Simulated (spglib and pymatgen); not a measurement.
Space group P-1 (No. 2); a = 6.4685 Å, b = 6.7773 Å, c = 7.2967 Å, α = 96.29°, β = 101.42°, γ = 91.61°

```
atom  site  symmetry       x       y       z
----  ----  --------  ------  ------  ------
K       2i         1  0.7616  0.0914  0.0289
K       2i         1  0.6541  0.1992  0.4827
K       2i         1  0.2832  0.4768  0.1300
Ge      2i         1  0.2142  0.2977  0.6968
H       2i         1  0.1142  0.1095  0.3750
H       2i         1  0.0321  0.3355  0.3693
N       2i         1  0.1597  0.2568  0.4230
O       2i         1  0.4336  0.1498  0.7627
O       2i         1  0.0041  0.7804  0.2077
O       2i         1  0.7226  0.4453  0.2389
```

Decompose the zone-centre vibrations into irreducible representations and say which are IR or Raman active.

Point group -1, 20 atoms in the primitive cell, 60 modes. Γ = 30Ag + 30Au. Acoustic: 3Au. IR active: 27Au. Raman active: 30Ag. Silent: none. (Labels as in phonopy's character tables, standard setting.)

Can this crystal be polar, piezoelectric or chiral, and how many independent tensor components has it?


| Item | Value |
|---|---|
| Point group | -1 |
| Centre of inversion | yes |
| Chiral (Sohncke) group | no |
| Spontaneous polarisation | forbidden |
| Dielectric tensor | 6 independent; non-zero ε11, ε22, ε33, ε23, ε13, ε12 |
| Piezoelectric tensor | all zero |
| Elastic tensor | 21 independent; non-zero C11, C12, C13, C14, C15, C16, C22, C23, C24, C25, C26, C33, C34, C35, C36, C44, C45, C46, C55, C56, C66 |

(Cartesian frame: a along x, b in the xy plane; Voigt indices.)

Structure: Materials Project mp-697540, relaxed with DFT. (spglib and pymatgen; tolerance 0.01 Å.)
